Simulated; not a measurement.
## Convergence series on LaRh2Sb2 (P1, 5 atoms in the cell)

```
La(SbRh)2
1.0
   -2.21176     2.21176     7.27201
    2.21176    -2.21176     7.27201
    2.21176     2.21176    -7.27201
La Rh Sb
1 2 2
Cartesian
 -0.07586   0.04731  -0.01333
  0.04089   2.23443   3.72736
  2.27669  -0.08360   3.68407
 -0.10078   0.01228   5.06094
  0.07081   0.00136   9.35699
```

Computed with PBE (plane waves, PAW).

The starting cell was generated: these elements placed on a structure prototype, without a prior relaxation; it need not be a known phase or ordering of this composition. Its atoms were displaced at random. Spin polarisation is off. In the base run, with a pressure of about -8 GPa the cell is away from its equilibrium volume at this level. In the base run, forces exceed 1 eV/Å. The program's pressure includes its estimate of the finite-basis (Pulay) stress.

Held fixed: basis.ecutwfc = 420 eV; kpoints.mp_grid.grid = 5 5 7; hamiltonian.xc = pbe; hamiltonian.pseudopotentials = {kind: paw} (the program's default PAW files); scf.occupations.method = gaussian; scf.occupations.width = 0.272 eV.

ΔF is the free energy per atom less that of the last row (4).

```json
[
 {"basis.xc_grid": "1", "ΔF (meV/atom)": "0.00", "pressure (GPa)": "-8.22", "largest force (eV/Å)": "1.902"},
 {"basis.xc_grid": "2", "ΔF (meV/atom)": "0.00", "pressure (GPa)": "-8.22", "largest force (eV/Å)": "1.902"},
 {"basis.xc_grid": "3", "ΔF (meV/atom)": "0.00", "pressure (GPa)": "-8.22", "largest force (eV/Å)": "1.902"},
 {"basis.xc_grid": "4", "ΔF (meV/atom)": "0.00", "pressure (GPa)": "-8.22", "largest force (eV/Å)": "1.902"}
]
```

Pressure within 0.05 GPa of the last row: from basis.xc_grid = 1 on, the coarsest one. The value it settles on is -8.22 GPa at this level of theory and with the other settings as held.

Energy within 0.5 meV/atom of the last row: from basis.xc_grid = 1 on, the coarsest one.

Keys are those of the program.
